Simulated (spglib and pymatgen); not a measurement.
An unreduced description of a crystal follows.

```cif
data_Cl18K6Ti6
_chemical_formula_sum 'Cl18 K6 Ti6'
_space_group_name_H-M_alt 'P 1'
_space_group_IT_number 1
_cell_length_a 12.63126
_cell_length_b 13.83059
_cell_length_c 12.63126
_cell_angle_alpha 155.963
_cell_angle_beta 120.000
_cell_angle_gamma 62.829
loop_
_space_group_symop_operation_xyz
  'x, y, z'
loop_
_atom_site_label
_atom_site_type_symbol
_atom_site_fract_x
_atom_site_fract_y
_atom_site_fract_z
_atom_site_occupancy
Cl1 Cl 0.89748 0.85496 0.62208 1
Cl2 Cl 0.23828 0.85311 0.74394 1
Cl3 Cl 0.43750 0.85311 0.62499 1
Cl4 Cl 0.55645 0.85311 0.94316 1
Cl5 Cl 0.25818 0.48465 0.77169 1
Cl6 Cl 0.59361 0.35496 0.30201 1
Cl7 Cl 0.22206 0.98465 0.41634 1
Cl8 Cl 0.56121 0.85496 0.40975 1
Cl9 Cl 0.71732 0.35311 0.08307 1
Cl10 Cl 0.93276 0.48465 0.55480 1
Cl11 Cl 0.77354 0.85496 0.28581 1
Cl12 Cl 0.59837 0.35311 0.76490 1
Cl13 Cl 0.25734 0.35496 0.08968 1
Cl14 Cl 0.38128 0.35496 0.42595 1
Cl15 Cl 0.11353 0.98465 0.09092 1
Cl16 Cl 0.91654 0.35311 0.96412 1
Cl17 Cl 0.04129 0.48465 0.88022 1
Cl18 Cl 0.89664 0.98465 0.19945 1
K1 K 0.08144 0.89940 0.48822 1
K2 K 0.41128 0.89940 0.14629 1
K3 K 0.73951 0.89940 0.81645 1
K4 K 0.41531 0.39940 0.98419 1
K5 K 0.74354 0.39940 0.65435 1
K6 K 0.07338 0.39940 0.31242 1
Ti1 Ti 0.74408 0.07820 0.66245 1
Ti2 Ti 0.41074 0.13027 0.04786 1
Ti3 Ti 0.07741 0.73469 0.98561 1
Ti4 Ti 0.74408 0.63027 0.21452 1
Ti5 Ti 0.41074 0.57820 0.49579 1
Ti6 Ti 0.07741 0.23469 0.48561 1
```

Reduce this cell to its standard setting and name the space group.

Hexagonal, point group 6, Pearson symbol hP30; the primitive cell holds 30 atoms. Sites, in one of the equivalent choices of origin:

Space group P6₃ (No. 173); a = 12.631 Å, b = 12.631 Å, c = 5.634 Å, α = 90.00°, β = 90.00°, γ = 120.00°

```tsv
atom	site	symmetry	x	y	z
K	6c	1	0.3379	0.0040	0.1768
Ti	2a	3..	0.0000	0.0000	0.0121
Ti	2b	3..	0.3333	0.6667	0.3556
Ti	2b	3..	0.6667	0.3333	0.4077
Cl	6c	1	0.3039	0.4838	0.1324
Cl	6c	1	0.6399	0.1609	0.1305
Cl	6c	1	0.1808	0.1447	0.2621
```

Structure: Materials Project mp-568270, relaxed with DFT. Analysis: spglib and pymatgen, 0.01 Å.
